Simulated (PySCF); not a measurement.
PySCF input for C2H11FSi3, SMILES F[C@@H]([SiH3])[SiH2]C[SiH3], TDA-ωB97X/def2-SVPD. The structure is a stationary point at B3LYP-D3(BJ)/def2-SVP. The structure was generated by enumeration; whether it is a known compound was not checked. Other conformers were not sampled.

```python
import numpy as np
from pyscf import gto, scf, dft, tdscf

mol = gto.M(
    atom='''
    F    -2.06255830    1.89091988   -0.00287688
    C    -1.50797669    0.61925076    0.27239916
    Si   -2.36595992   -0.63797388   -0.87189995
    Si    0.38524801    0.76659690    0.09231722
    C     1.21265196   -0.87624726    0.50923429
    Si    3.10095619   -0.87695843    0.43884198
    H    -1.74711614    0.36379614    1.32295739
    H    -2.02740295   -0.33523043   -2.29029489
    H    -3.84153685   -0.56453862   -0.68459002
    H    -1.88624788   -2.01077083   -0.53314384
    H     0.85979794    1.84267772    1.00860831
    H     0.69332455    1.16074193   -1.31165229
    H     0.84117222   -1.65041566   -0.18475256
    H     0.90362727   -1.18498387    1.52374063
    H     3.56381030   -0.49854201   -0.92826860
    H     3.65211128    0.10696892    1.41579520
    H     3.64001354   -2.22930755    0.76806266
    ''',
    basis='def2-SVPD',
    charge=0,
    spin=0,
    max_memory=1600,
    verbose=4,
)
mf = dft.RKS(mol, xc='wb97x').density_fit(auxbasis='def2-universal-jkfit')
mf.grids.level = 3
mf.conv_tol = 1e-9
mf.max_cycle = 100
mf.kernel()
mf.grids = dft.Grids(mol).set(level=1).build(with_non0tab=True)  # coarser grid for the response kernel
td = tdscf.TDA(mf)
td.singlet = True
td.nstates = 6
td.conv_tol = 1e-4
td.positive_eig_threshold = 1e-6
td.kernel(x0=td.get_init_guess(mf, 11))
td.analyze()
tt = tdscf.TDA(mf)
tt.singlet = False
tt.nstates = 2
tt.conv_tol = 1e-4
tt.positive_eig_threshold = 1e-6
tt.kernel(x0=tt.get_init_guess(mf, 7))
tt.analyze(verbose=3)
```

Log of the run:

```
PySCF version 2.14.0

[INPUT] verbose = 4
[INPUT] num. atoms = 17
[INPUT] num. electrons = 74
[INPUT] charge = 0
[INPUT] spin (= nelec alpha-beta = 2S) = 0
[INPUT] symmetry False subgroup None
[INPUT] Mole.unit = angstrom
[INPUT] Symbol           X                Y                Z      unit          X                Y                Z       unit  Magmom
[INPUT]  1 F     -2.062558300000   1.890919880000  -0.002876880000 AA   -3.897670302949   3.573320696695  -0.005436515293 Bohr   0.0
[INPUT]  2 C     -1.507976690000   0.619250760000   0.272399160000 AA   -2.849662946328   1.170214338829   0.514759808962 Bohr   0.0
[INPUT]  3 Si    -2.365959920000  -0.637973880000  -0.871899950000 AA   -4.471016270498  -1.205595907826  -1.647652113522 Bohr   0.0
[INPUT]  4 Si     0.385248010000   0.766596900000   0.092317220000 AA    0.728013228934   1.448658188941   0.174454262381 Bohr   0.0
[INPUT]  5 C      1.212651960000  -0.876247260000   0.509234290000 AA    2.291580088817  -1.655867338801   0.962313341337 Bohr   0.0
[INPUT]  6 Si     3.100956190000  -0.876958430000   0.438841980000 AA    5.859957923375  -1.657211255329   0.829291154162 Bohr   0.0
[INPUT]  7 H     -1.747116140000   0.363796140000   1.322957390000 AA   -3.301571012407   0.687475069774   2.500027141569 Bohr   0.0
[INPUT]  8 H     -2.027402950000  -0.335230430000  -2.290294890000 AA   -3.831236319635  -0.633493701320  -4.328030086591 Bohr   0.0
[INPUT]  9 H     -3.841536850000  -0.564538620000  -0.684590020000 AA   -7.259452543924  -1.066823378540  -1.293687645411 Bohr   0.0
[INPUT] 10 H     -1.886247880000  -2.010770830000  -0.533143840000 AA   -3.564491896241  -3.799806167964  -1.007495842599 Bohr   0.0
[INPUT] 11 H      0.859797940000   1.842677720000   1.008608310000 AA    1.624782629065   3.482156226638   1.905993472860 Bohr   0.0
[INPUT] 12 H      0.693324550000   1.160741930000  -1.311652290000 AA    1.310193514937   2.193484348999  -2.478663598759 Bohr   0.0
[INPUT] 13 H      0.841172220000  -1.650415660000  -0.184752560000 AA    1.589585119392  -3.118833589093  -0.349131739212 Bohr   0.0
[INPUT] 14 H      0.903627270000  -1.184983870000   1.523740630000 AA    1.707608058988  -2.239294976327   2.879452475572 Bohr   0.0
[INPUT] 15 H      3.563810300000  -0.498542010000  -0.928268600000 AA    6.734625426904  -0.942107860490  -1.754173424033 Bohr   0.0
[INPUT] 16 H      3.652111280000   0.106968920000   1.415795200000 AA    6.901490095635   0.202141962641   2.675465176474 Bohr   0.0
[INPUT] 17 H      3.640013540000  -2.229307550000   0.768062660000 AA    6.878628680309  -4.212780716925   1.451428073905 Bohr   0.0

nuclear repulsion = 429.765493091485
number of shells = 99
number of NR pGTOs = 329
number of NR cGTOs = 223
basis = def2-SVPD
ecp = {}


[settings echo left out]
init E= -1050.62533764562
  HOMO = -0.300851662011974  LUMO = -0.00544313972995036  gap/eV = 8.03848
cycle= 1 E= -1050.62659459574  delta_E= -0.00126  |g|= 0.499  |ddm|= 4.44
  HOMO = -0.369975352072533  LUMO = 0.0514888913499281  gap/eV = 11.46863
cycle= 2 E= -1050.64235676589  delta_E= -0.0158  |g|= 0.526  |ddm|= 0.952
  HOMO = -0.391706631874572  LUMO = 0.058525238849251  gap/eV = 12.25143
cycle= 3 E= -1050.68696194859  delta_E= -0.0446  |g|= 0.0563  |ddm|= 0.378
  HOMO = -0.38630558659291  LUMO = 0.0630936094665508  gap/eV = 12.22878
cycle= 4 E= -1050.68780517203  delta_E= -0.000843  |g|= 0.0186  |ddm|= 0.158
  HOMO = -0.388237676765413  LUMO = 0.0637286690567396  gap/eV = 12.29863
cycle= 5 E= -1050.68790493255  delta_E= -9.98e-05  |g|= 0.00638  |ddm|= 0.0572
  HOMO = -0.388324127988174  LUMO = 0.0634580986404454  gap/eV = 12.29362
cycle= 6 E= -1050.68791722049  delta_E= -1.23e-05  |g|= 0.000834  |ddm|= 0.0126
  HOMO = -0.388299965280342  LUMO = 0.0635088049799619  gap/eV = 12.29434
cycle= 7 E= -1050.68791771927  delta_E= -4.99e-07  |g|= 0.000216  |ddm|= 0.00396
  HOMO = -0.3883199077118  LUMO = 0.0635040128464297  gap/eV = 12.29476
cycle= 8 E= -1050.68791775473  delta_E= -3.55e-08  |g|= 5.78e-05  |ddm|= 0.00086
  HOMO = -0.388321591538386  LUMO = 0.063506445233485  gap/eV = 12.29487
cycle= 9 E= -1050.68791775706  delta_E= -2.33e-09  |g|= 1.57e-05  |ddm|= 0.00022
  HOMO = -0.388319414388744  LUMO = 0.063506199406707  gap/eV = 12.29480
cycle= 10 E= -1050.6879177572  delta_E= -1.44e-10  |g|= 6.39e-06  |ddm|= 5.1e-05
  HOMO = -0.388321314964846  LUMO = 0.0635057368780894  gap/eV = 12.29484
Extra cycle  E= -1050.68791775721  delta_E= -1.43e-11  |g|= 4.23e-06  |ddm|= 1.81e-05
converged SCF energy = -1050.68791775721
tot grids = 62088
Overwritten attributes  positive_eig_threshold  of <class 'pyscf.tdscf.rks.TDA'>


******** <class 'pyscf.tdscf.rks.TDA'> for <class 'pyscf.df.df_jk.DFRKS'> ********
nstates = 6 singlet
deg_eia_thresh = 1.000e-03
wfnsym = None
conv_tol = 0.0001
eigh lindep = 1e-12
eigh level_shift = 0
eigh max_cycle = 100


Excitation energies (eV)
[7.23049999 7.89789573 8.08720716 8.35781059 8.46175767 8.60050254]

** Singlet excitation energies and oscillator strengths **
Excited State   1:      7.23050 eV    171.47 nm  f=0.0174
      37 -> 38       -0.41723
      37 -> 39       -0.29616
      37 -> 40        0.33203
      37 -> 44       -0.18320
      37 -> 48       -0.10870
Excited State   2:      7.89790 eV    156.98 nm  f=0.0907
      36 -> 38        0.10559
      37 -> 38       -0.38287
      37 -> 39        0.53131
Excited State   3:      8.08721 eV    153.31 nm  f=0.0039
      35 -> 38       -0.15717
      35 -> 39       -0.14293
      35 -> 40        0.13661
      36 -> 38        0.40001
      36 -> 39        0.22928
      36 -> 40       -0.26511
      36 -> 44        0.14884
      37 -> 39       -0.15621
Excited State   4:      8.35781 eV    148.35 nm  f=0.0415
      35 -> 38        0.22775
      36 -> 38        0.11938
      37 -> 38       -0.26452
      37 -> 39       -0.21322
      37 -> 40       -0.23746
      37 -> 43        0.23022
      37 -> 44        0.26791
      37 -> 45       -0.13221
Excited State   5:      8.46176 eV    146.52 nm  f=0.0950
      35 -> 38        0.33869
      36 -> 38        0.31817
      36 -> 39       -0.12099
      37 -> 42        0.20708
      37 -> 43       -0.27138
      37 -> 45        0.18161
Excited State   6:      8.60050 eV    144.16 nm  f=0.0065
      36 -> 38       -0.19862
      36 -> 39        0.42444
      37 -> 38       -0.11109
      37 -> 40       -0.11404
      37 -> 41       -0.10711
      37 -> 42        0.33513

** Transition electric dipole moments (AU) **
state          X           Y           Z        Dip. S.      Osc.
  1        -0.2259     -0.1890     -0.1070      0.0982      0.0174
  2         0.6632      0.0404      0.1658      0.4690      0.0907
  3         0.0326     -0.0989      0.0943      0.0197      0.0039
  4        -0.3442     -0.1744     -0.2319      0.2027      0.0415
  5         0.6531      0.0430      0.1725      0.4582      0.0950
  6        -0.0708      0.1598      0.0087      0.0306      0.0065

** Transition velocity dipole moments (imaginary part, AU) **
state          X           Y           Z        Dip. S.      Osc.
  1         0.0067     -0.0139     -0.0120      0.0004      0.0010
  2         0.1866      0.0074      0.0338      0.0360      0.0827
  3         0.0113     -0.0086     -0.0256      0.0009      0.0019
  4        -0.1061     -0.0530     -0.0604      0.0177      0.0385
  5         0.1852     -0.0035      0.0574      0.0376      0.0806
  6        -0.0210      0.0399      0.0040      0.0020      0.0043

** Transition magnetic dipole moments (imaginary part, AU) **
state          X           Y           Z
  1        -0.1618      0.1830     -0.1221
  2         0.4012     -0.8559     -0.1877
  3        -0.0000      0.0191     -0.1282
  4        -0.2398      0.7684     -1.4629
  5        -0.0904     -0.8705     -0.0760
  6         0.7012     -0.2223      0.1045


******** <class 'pyscf.tdscf.rks.TDA'> for <class 'pyscf.df.df_jk.DFRKS'> ********
nstates = 2 triplet
deg_eia_thresh = 1.000e-03
wfnsym = None
conv_tol = 0.0001
eigh lindep = 1e-12
eigh level_shift = 0
eigh max_cycle = 100


Excitation energies (eV)
[6.62068749 7.51739501]

** Triplet excitation energies and oscillator strengths **
Excited State   1:      6.62069 eV    187.27 nm  f=0.0000
Excited State   2:      7.51740 eV    164.93 nm  f=0.0000
```

The calculation finished and met its thresholds.
